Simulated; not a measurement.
# The 1T-SnTe2 bilayer (AA) under a gate

Wanted: Fermi level and gate voltage of the 1T-SnTe2 bilayer (AA) as it is charged.

Main program and level: unnamed code; plane-wave DFT, PBE-D3(BJ), built-in PAW.

### 1. Starting point

The cell holds 6 atoms: 4 Te and 2 Sn. Cell: a = 3.785 Å, b = 3.785 Å, c = 49.605 Å, α = 90.0°, β = 90.0°, γ = 120.0°. Regions: layer 1: 1T-SnTe2, 3 atoms (2 Te and 1 Sn); layer 2: 1T-SnTe2, 3 atoms (2 Te and 1 Sn). Vacuum lies along c.

### 2. Relaxation

The starting cell is a guess, so the in-plane lattice and the atoms are relaxed first, with the slab cut off from its images along the normal.

The input, input.yaml:

```yaml
crystal:
  lattice:
    - [3.784553, 0.0, 0.0]
    - [-1.8922765, 3.27751904, 0.0]
    - [0.0, 0.0, 49.6046922056]
  atoms:
    - { symbol: Te, position: [0.6666666667, 0.3333333333, 0.406211572] }
    - { symbol: Sn, position: [0.0, 0.0, 0.4364742949] }
    - { symbol: Te, position: [0.3333333333, 0.6666666667, 0.4667370177] }
    - { symbol: Te, position: [0.6666666667, 0.3333333333, 0.5332629823] }
    - { symbol: Sn, position: [0.0, 0.0, 0.5635257051] }
    - { symbol: Te, position: [0.3333333333, 0.6666666667, 0.593788428] }
  periodic: [true, true, false]
kpoints:
  mp_grid: { grid: [12, 12, 1] }
hamiltonian:
  xc: pbe
  dispersion: d3bj
scf:
  occupations: { method: fermi_dirac, width: 0.05 }
  convergence: { dr2_threshold: 1.0e-09 }
relax:
  f_tol: 0.004
  max_steps: 90
  cell: {}
output:
  write_potential: true
  write_density: true
  volumetric_format: npy
```

Launch:

```console
$ dft run input.yaml --threads 4 --pin off --max-ram 16384MiB --backend cpu --events-out ev --progress --plain --runs-dir out
```

Numbers of over 12 decimals in the logs are rounded to 6 here.

What it wrote:

```text
Warning: relax.cell: scf.convergence.dr2_threshold = 1e-9 eV is looser than the 1.60999855816e-10 eV advised for a relaxation that steers and ends on the stress (1e-10 eV for each atom of the cell: 6, times the square of relax.cell.stress_2d_tol = 0.05 N/m over 19.3 Å (the atoms' height at the walk's start and 5 Å past either face), 2.590e-2 GPa, over a crystal's default 0.05). What an SCF threshold leaves in a stress goes as its square root, and in the free energy as the threshold itself, and one threshold admits the most on a small cell: [figures from the program's tests cut] Set scf.convergence.dr2_threshold to 1.60999855816e-10 eV or tighter. [rest of the remark cut]
Engine: dft, aarch64-unknown-linux-gnu
Pseudopotentials: kind: paw
Pseudopotential: Te, paw, valence charge 16, recommended cutoff 420 eV (normal), Te.paw
Pseudopotential: Sn, paw, valence charge 14, recommended cutoff 420 eV (normal), Sn.paw
Functional definition: PBE
  parameter kappa = 0.804
  parameter beta = 0.066725
  exchange = pbe_x(kappa = kappa, mu = beta*pi^2/3)
  correlation = pbe_c(beta = beta)
Crystal: 6 atoms, lattice volume = 615.294 Å³
Basis set: ecut = 420 eV, 12081 PW (Γ), exchange–correlation on 54×54×720 points (8 copies of the dense FFT grid, shifted against one another)
Bands: 56, of which v1, the nominal top of the filled ones, is band 46 counted from 1 (45 counted from 0)
Symmetry: 12 space group operations
Space group: P-3m1 (ITA 164), of the structure as read, at distance tolerance 8.5e-5 Å
k-points: 19 of 144
Non-local potential: Te, projectors of the file, l = 0: 2, l = 1: 2, l = 2: 2, l = 3: 2
Non-local potential: Sn, projectors of the file, l = 0: 2, l = 1: 2, l = 2: 2, l = 3: 2
PAW form: soft (Blöchl's): semilocal exchange-correlation on the pseudo side does not see the compensation charge
PAW one-centre angular grid: Te, 590 points (default); XC on 64 Gauss nodes
PAW one-centre angular grid: Sn, 590 points (default); XC on 64 Gauss nodes
Initial density: superposition of atomic densities (neutral atoms: chi_scale 0, normalization atom), corrected by the library's trained network
Initial wavefunctions: pseudopotential atomic-orbital guess
Functional: x = pbe(κ = 0.804, μ = 0.219515), c = pbe(β = 0.066725)
SCF iter   1: F=—  HF=-39966.693899 eV  |F-HF|=—  |Δ(HF+E_count)|=         —  Δρ=1.29e-3  dr2=1.02e-1  ethr=1.77e-3  ⟨swp⟩=17.0  Hψ=7371  notcnv=0  defer=17
preconditioner: auto → LDOS  [metal: Δε(μ)=0.018 eV  Ē_g=9.738 eV  σ=0.050 eV  W_gap=0.09  n_scr=84 (ndim 8)  ℏωp=8.5 eV  f_vac=0.732  D(μ)=1.96/eV (n_scr^D=10)  β→1.0]
SCF iter   2: F=—  HF=-39966.699136 eV  |F-HF|=—  |Δ(HF+E_count)|=   5.24e-3  Δρ=1.56e-3  dr2=7.05e-2  ethr=1.11e-4  ⟨swp⟩=4.6  Hψ=2615  notcnv=0  defer=59
SCF iter   3: F=—  HF=-39966.684744 eV  |F-HF|=—  |Δ(HF+E_count)|=   1.44e-2  Δρ=2.54e-4  dr2=5.17e-4  ethr=7.67e-5  ⟨swp⟩=3.2  Hψ=2025  notcnv=0  defer=59
SCF iter   4: F=—  HF=-39966.684894 eV  |F-HF|=—  |Δ(HF+E_count)|=   1.51e-4  Δρ=9.03e-5  dr2=6.38e-5  ethr=5.62e-7  ⟨swp⟩=3.7  Hψ=2305  notcnv=0  defer=59
SCF iter   5: F=—  HF=-39966.684867 eV  |F-HF|=—  |Δ(HF+E_count)|=   2.76e-5  Δρ=3.06e-5  dr2=1.23e-5  ethr=6.93e-8  ⟨swp⟩=3.0  Hψ=2238  notcnv=0  defer=59
SCF iter   6: F=—  HF=-39966.684869 eV  |F-HF|=—  |Δ(HF+E_count)|=   2.66e-6  Δρ=9.38e-6  dr2=8.34e-7  ethr=1.34e-8  ⟨swp⟩=3.3  Hψ=2249  notcnv=0  defer=59
SCF iter   7: F=—  HF=-39966.684889 eV  |F-HF|=—  |Δ(HF+E_count)|=   1.96e-5  Δρ=3.31e-6  dr2=1.08e-7  ethr=9.07e-10  ⟨swp⟩=3.2  Hψ=2239  notcnv=0  defer=59
SCF iter   8: F=—  HF=-39966.684889 eV  |F-HF|=—  |Δ(HF+E_count)|=   1.46e-7  Δρ=8.48e-7  dr2=3.20e-9  ethr=1.17e-10  ⟨swp⟩=3.5  Hψ=2143  notcnv=0  defer=59
SCF iter   9: F=-39966.684889 eV  HF=-39966.684889 eV  |F-HF|=1.19e-9  |Δ(HF+E_count)|=   1.75e-8  Δρ=2.87e-7  dr2=5.99e-10  ethr=1.09e-12  ⟨swp⟩=13.0  Hψ=8251  notcnv=0
SCF 1 converged in 9 iterations: F = -39966.684889 eV  dr2 = 5.99e-10
  greatest PAW one-centre occupation: 0.998 electrons in one spin orbital (limit 2), on the Te atom at site 3 (counted from 0), in its partial waves of l = 2
relax step   1: F+E_penalty+E_count = -39966.68488926 eV  Δ(F+E_penalty+E_count) = +0.000e0 eV  max|allowed force component| = 4.968e0 eV/Å  Δτ_max = 0.0000 Å  P = +35.234 N/m  Ω = 615.294 Å³  fix = [c, alpha, beta]  reactions: c +0.000 N/m  (9 SCF iters, accepted)
Crystal: 6 atoms, lattice volume = 633.109 Å³
Basis set: ecut = 420 eV, 12333 PW (Γ), exchange–correlation on 54×54×720 points (8 copies of the dense FFT grid, shifted against one another)
Initial density: handed on by an earlier stage of this run
Initial wavefunctions: those handed on with the density
iter 1 solved again at ethr=1.07e-4 eV; its pass at ethr=3.10e-3 eV (dr2=9.83e-2 eV) is discarded
SCF iter   1: F=—  HF=-39969.788588 eV  |F-HF|=—  |Δ(HF+E_count)|=         —  Δρ=4.17e-3  dr2=9.87e-2  ethr=1.07e-4  ⟨swp⟩=5.0  Hψ=6598  notcnv=0  defer=1
preconditioner: auto → LDOS  [metal: Δε(μ)=0.110 eV  Ē_g=9.137 eV  σ=0.050 eV  W_gap=0.48  n_scr=84 (ndim 8)  ℏωp=8.3 eV  f_vac=0.724  D(μ)=1.94/eV (n_scr^D=10)  β→1.0]
SCF iter   2: F=—  HF=-39969.777453 eV  |F-HF|=—  |Δ(HF+E_count)|=   1.11e-2  Δρ=1.47e-3  dr2=1.81e-2  ethr=1.07e-4  ⟨swp⟩=3.9  Hψ=2727  notcnv=0  defer=4
SCF iter   3: F=—  HF=-39969.772699 eV  |F-HF|=—  |Δ(HF+E_count)|=   4.75e-3  Δρ=5.06e-4  dr2=3.95e-3  ethr=1.96e-5  ⟨swp⟩=2.8  Hψ=2392  notcnv=0  defer=9
SCF iter   4: F=—  HF=-39969.771740 eV  |F-HF|=—  |Δ(HF+E_count)|=   9.59e-4  Δρ=1.17e-4  dr2=1.93e-4  ethr=4.30e-6  ⟨swp⟩=3.0  Hψ=2308  notcnv=0  defer=9
SCF iter   5: F=—  HF=-39969.771699 eV  |F-HF|=—  |Δ(HF+E_count)|=   4.07e-5  Δρ=2.49e-5  dr2=5.35e-6  ethr=2.10e-7  ⟨swp⟩=3.0  Hψ=2204  notcnv=0  defer=11
SCF iter   6: F=—  HF=-39969.771721 eV  |F-HF|=—  |Δ(HF+E_count)|=   2.19e-5  Δρ=8.23e-6  dr2=5.25e-7  ethr=5.81e-9  ⟨swp⟩=3.6  Hψ=2375  notcnv=0  defer=11
SCF iter   7: F=—  HF=-39969.771722 eV  |F-HF|=—  |Δ(HF+E_count)|=   3.48e-7  Δρ=1.65e-6  dr2=3.05e-8  ethr=5.71e-10  ⟨swp⟩=2.9  Hψ=2160  notcnv=0  defer=11
SCF iter   8: F=—  HF=-39969.771722 eV  |F-HF|=—  |Δ(HF+E_count)|=   1.74e-8  Δρ=6.08e-7  dr2=4.63e-9  ethr=3.32e-11  ⟨swp⟩=3.5  Hψ=2401  notcnv=0  defer=10
SCF iter   9: F=-39969.771722 eV  HF=-39969.771722 eV  |F-HF|=1.99e-9  |Δ(HF+E_count)|=   4.22e-9  Δρ=1.45e-7  dr2=1.41e-10  ethr=1.09e-12  ⟨swp⟩=11.9  Hψ=7415  notcnv=0
SCF 2 converged in 9 iterations: F = -39969.771722 eV  dr2 = 1.41e-10
[...]
relax step   5: F+E_penalty+E_count = -39970.85345102 eV  Δ(F+E_penalty+E_count) = -2.245e-2 eV  max|allowed force component| = 1.187e-1 eV/Å  Δτ_max = 0.0523 Å  P = +0.435 N/m  Ω = 720.243 Å³  energy of the carried Pulay correction = -9.262e-3 eV  fix = [c, alpha, beta]  reactions: c +0.000 N/m  (9 SCF iters, accepted)
relax step   6: F+E_penalty+E_count = -39970.87229053 eV  Δ(F+E_penalty+E_count) = -1.884e-2 eV  max|allowed force component| = 2.073e-1 eV/Å  Δτ_max = 0.1915 Å  P = +0.198 N/m  Ω = 740.863 Å³  energy of the carried Pulay correction = -1.091e-2 eV  fix = [c, alpha, beta]  reactions: c +0.000 N/m  (9 SCF iters, accepted)
relax step   7: F+E_penalty+E_count = -39970.87380029 eV  Δ(F+E_penalty+E_count) = -1.510e-3 eV  max|allowed force component| = 8.490e-2 eV/Å  Δτ_max = 0.0900 Å  P = -0.109 N/m  Ω = 737.056 Å³  energy of the carried Pulay correction = -1.061e-2 eV  fix = [c, alpha, beta]  reactions: c -0.000 N/m  (9 SCF iters, accepted)
relax step   8: F+E_penalty+E_count = -39970.88088487 eV  Δ(F+E_penalty+E_count) = -7.085e-3 eV  max|allowed force component| = 6.358e-3 eV/Å  Δτ_max = 0.0828 Å  P = -0.117 N/m  Ω = 746.613 Å³  energy of the carried Pulay correction = -1.137e-2 eV  fix = [c, alpha, beta]  reactions: c -0.000 N/m  (8 SCF iters, accepted)
relax step   9: F+E_penalty+E_count = -39970.88109199 eV  Δ(F+E_penalty+E_count) = -2.071e-4 eV  max|allowed force component| = 1.407e-3 eV/Å  Δτ_max = 0.0026 Å  P = +0.005 N/m  Ω = 745.507 Å³  energy of the carried Pulay correction = -1.128e-2 eV  fix = [c, alpha, beta]  reactions: c +0.000 N/m  (6 SCF iters, accepted)
relax step  10: F+E_penalty+E_count = -39970.89062719 eV  Δ(F+E_penalty+E_count) = -9.535e-3 eV  max|allowed force component| = 1.192e-3 eV/Å  Δτ_max = 0.0000 Å  P = +0.075 N/m  Ω = 745.507 Å³  fix = [c, alpha, beta]  reactions: c +0.000 N/m  stress off target by 7.51e-2 N/m on what of the cell is left free  SCF on the basis re-selected at this cell (its energy is not comparable with the rows above)  (6 SCF iters)
relax step  11: F+E_penalty+E_count = -39970.89065025 eV  Δ(F+E_penalty+E_count) = -2.306e-5 eV  max|allowed force component| = 3.457e-3 eV/Å  Δτ_max = 0.0059 Å  P = +0.015 N/m  Ω = 746.983 Å³  energy of the carried Pulay correction = -7.325e-5 eV  fix = [c, alpha, beta]  reactions: c +0.000 N/m  (7 SCF iters, accepted)
iter 1 solved again at ethr=1.64e-6 eV; its pass at ethr=3.10e-3 eV (dr2=1.50e-3 eV) is discarded
SCF iter   1: F=—  HF=-39970.889531 eV  |F-HF|=—  |Δ(HF+E_count)|=         —  Δρ=3.01e-5  dr2=1.51e-7  ethr=1.64e-6  ⟨swp⟩=5.7  Hψ=10457  notcnv=0
eigensolver tolerance schedule: the retry pair's looser diagonalisation over-reported the residual by 9969.06 of it (diagonalisation noise at an unbounded share of the residual, at the tolerance the schedule requests for it); recorded, not acted on — ethr = c·dr2/N_el stays at c = 1.0e-1
preconditioner: auto → LDOS  [metal: Δε(μ)=0.094 eV  Ē_g=8.390 eV  σ=0.050 eV  W_gap=0.43  n_scr=108 (ndim 8)  ℏωp=7.7 eV  f_vac=0.732  D(μ)=3.53/eV (n_scr^D=14)  β→1.0]
SCF iter   2: F=—  HF=-39970.890726 eV  |F-HF|=—  |Δ(HF+E_count)|=   1.19e-3  Δρ=1.14e-6  dr2=1.68e-8  ethr=1.64e-10  ⟨swp⟩=5.2  Hψ=3053  notcnv=0
SCF iter   3: F=—  HF=-39970.890725 eV  |F-HF|=—  |Δ(HF+E_count)|=   4.29e-7  Δρ=5.80e-7  dr2=2.76e-9  ethr=1.82e-11  ⟨swp⟩=3.2  Hψ=2184  notcnv=0
SCF iter   4: F=-39970.890726 eV  HF=-39970.890726 eV  |F-HF|=7.84e-9  |Δ(HF+E_count)|=   4.27e-7  Δρ=1.10e-7  dr2=9.92e-11  ethr=1.09e-12  ⟨swp⟩=19.0  Hψ=8621  notcnv=0
SCF 12 converged in 4 iterations: F = -39970.890726 eV  dr2 = 9.92e-11
relax step  12: F+E_penalty+E_count = -39970.89072560 eV  Δ(F+E_penalty+E_count) = -7.535e-5 eV  max|allowed force component| = 3.460e-3 eV/Å  Δτ_max = 0.0000 Å  P = +0.015 N/m  Ω = 746.983 Å³  fix = [c, alpha, beta]  reactions: c +0.000 N/m  stress off target by 1.47e-2 N/m on what of the cell is left free  SCF on the basis re-selected at this cell (its energy is not comparable with the rows above)  (4 SCF iters)
basis re-selected at this cell: Δ(F+E_penalty+E_count) = -7.535e-5 eV, ΔP = -0.000 N/m vs the last step (what re-selecting the basis moved, of the pressure what is left beyond the Pulay correction that the steps carried, after the strain that the cell walked since its last selection, with what the two solves' SCF thresholds leave and, on support functions, any second-order correction that the steps lacked; it is no m [...]
WARN: The input density's exchange-correlation potential varies sharply where the density is thin. Do not read a vacuum level from v_tot or v_xc, or from such a field of the output density. On a cell that repeats whose density bears no net charge and no dipole along the vacuum's axis use v_es (v_loc + v_h of the components); under efield.dipole_correction with no amplitude use v_es + v_field, which holds any external [...]
SCF converged after 4 iterations
Free energy (F): -39970.890726 eV
Harris-Foulkes:  -39970.890726 eV  (|F-HF|=7.84e-9)
Internal energy: -39970.862228 eV  (E = F + TS)
E sigma→0 (E₀):  -39970.876477 eV
Entropy (-TS):   -0.028498 eV (-4.750 meV/atom)
Fermi energy:    -4.916690 eV
--- Per-component energies (eV) ---
  E_band       = -2510.421318
  E_kinetic    = 1095.185140
  E_local      = -442885.828223  (includes V_loc(G=0)·N_el)
  E_nonlocal   = -1304.496021
  E_hartree    = 221713.516580
  E_xc         = -1260.527871
  E_vxc        = -606.535931  (∫ρ·V_xc dr)
  E_paw        = -26925.483591  (= ΣΔE_a)
  E_vpaw       = -2235.781204  (= ΣTr[D̂ρ^β])
  E_aug_tail   = -0.000833  (compensation charges beyond the density's cutoff)
  E_ewald      = 209598.937452
  E_disp       = -2.164860  (pairwise vdW)
  E_smearing   = -0.028498  (= −TS)
  E_closure    = -0.000000  (closes the sum)
  Σ components = -39970.890726   (vs F -39970.890726, Δ=0.00e0)
--- Forces (eV/Å), atoms counted from 1 ---
  atom   1  Te     0.00000000     0.00000000    -0.00017059
  atom   2  Sn    -0.00000000     0.00000000     0.00346036
  atom   3  Te     0.00000000     0.00000000    -0.00190470
  atom   4  Te    -0.00000000     0.00000000     0.00190470
  atom   5  Sn    -0.00000000    -0.00000000    -0.00346036
  atom   6  Te    -0.00000000    -0.00000000     0.00017059
  max |Σ_I F_I| component: 9.25e-18 eV/Å
--- 2D stress c σ (N/m, compression-positive) ---
        0.014716       0.000000      -0.000000
        0.000000       0.014716      -0.000000
       -0.000000      -0.000000       0.000000
  P = ½ c Tr σ = 0.0147 N/m
--- Band table (eV; the first three rows and the last of 19) ---
  k-point 0: bands = [... 42 lower, -5.5294, -5.5294, -5.1623, -5.1623, -4.6084, -3.7189, -2.7328, -2.3126, ... 6 higher]
  k-point 1: bands = [... 42 lower, -5.6155, -5.5519, -5.3813, -5.0765, -4.0171, -3.7408, -2.5313, -2.1822, ... 6 higher]
  k-point 2: bands = [... 42 lower, -6.2722, -5.6770, -4.9999, -4.9899, -4.4438, -3.5759, -2.2768, -1.8802, ... 6 higher]
  k-point 18: bands = [... 42 lower, -6.9976, -6.9976, -5.4085, -5.3192, -5.3192, -3.8022, -1.5509, -1.5509, ... 6 higher]
  the weakly bound empty levels are not read free of the cell's end (no_gap_told)
--- Relaxed structure (10 steps of the walk, 10 accepted, 2 SCFs on fresh bases) ---
  F+E_penalty+E_count = -39970.89072560 eV   max|allowed force component| = 3.460e-3 eV/Å   (the final SCF, on the basis selected at the relaxed cell)
  cell:  # Å, volume = 746.9830 Å³
    - [4.169929, 0.0, 0]
    - [-2.084964, 3.611264, 0]
    - [0, 0, 49.6046922056]
  atoms:
    - { symbol: Te, position: [0.666667, 0.333333, 0.405393] }
    - { symbol: Sn, position: [1.070523707687596e-18, 2.1410474153751917e-18, 0.440297] }
    - { symbol: Te, position: [0.333333, 0.666667, 0.477161] }
    - { symbol: Te, position: [0.666667, 0.333333, 0.522839] }
    - { symbol: Sn, position: [-1.0705237076875953e-18, -2.1410474153751917e-18, 0.559703] }
    - { symbol: Te, position: [0.333333, 0.666667, 0.594607] }
```

Elapsed: 2.2 min, on 4 threads of Arm Neoverse V1, shared host; peak memory 1.8 GiB.

The steps of the relaxation:

```
step  energy less that of the first step (eV)  largest force component (eV/Å)  volume (Å³)
   1                                   0.0000                          4.9684       615.29
   2                                  -3.0868                          1.7857       633.11
   3                                  -3.9649                          0.7258       680.73
   4                                  -4.1461                          0.2121       706.67
   5                                  -4.1686                          0.1187       720.24
   6                                  -4.1874                          0.2073       740.86
   7                                  -4.1889                          0.0849       737.06
   8                                  -4.1960                          0.0064       746.61
   9                                  -4.1962                          0.0014       745.51
 10*                                  -4.2057                          0.0012       745.51
  11                                  -4.2058                          0.0035       746.98
 12*                                  -4.2058                          0.0035       746.98
```

Relaxation steps marked * repeat the geometry before them on a plane-wave basis chosen anew for their cell, so energy and pressure can jump there.

The run keeps the 12 symmetry operations that it works with, so distortions that break them were not tested.

```
cell as run  before  after   change
      a (Å)   3.785  4.170  +10.2 %
      b (Å)   3.785  4.170  +10.2 %
```

The atoms that moved most (Å, along periodic axes as changes of fractional coordinates times the final cell, across vacuum about the mean position):

```
atom     dx     dy      dz  length
 Te4  0.000  0.000  -0.517   0.517
 Te3  0.000  0.000   0.517   0.517
 Sn2  0.000  0.000   0.190   0.190
 Sn5  0.000  0.000  -0.190   0.190
 Te6  0.000  0.000   0.041   0.041
 Te1  0.000  0.000  -0.041   0.041
```

The relaxed structure:

```xyz
6
Lattice="4.1699 0.0000 0.0000 -2.0850 3.6113 0.0000 0.0000 0.0000 49.6047" Properties=species:S:1:pos:R:3
Te    2.0850    1.2038   20.1094
Sn    0.0000    0.0000   21.8408
Te    0.0000    2.4075   23.6694
Te    2.0850    1.2038   25.9353
Sn    0.0000    0.0000   27.7639
Te    0.0000    2.4075   29.4953
```

Numbers from this step:

* energy at zero smearing: -39970.8765 eV

The lattice constant a goes from 3.785 to 4.170 Å.

(Part 1 of 4 ends here.)

[Logs are printed without paths, hosts, clocks, repeated set-up lines and the standing remarks that a program may print on its own settings, such as how far it seeks lower states.]

[Hosts, paths, dates, database ids (printed as entryN), source tags and the programs' standing remarks are cut or masked in the printed files.]

[Maps of the electrostatic potential energy from the program leave out the sawtooth potential of an applied field or a dipole correction, so their vacuum need not be flat; planar profiles and work functions include it.]
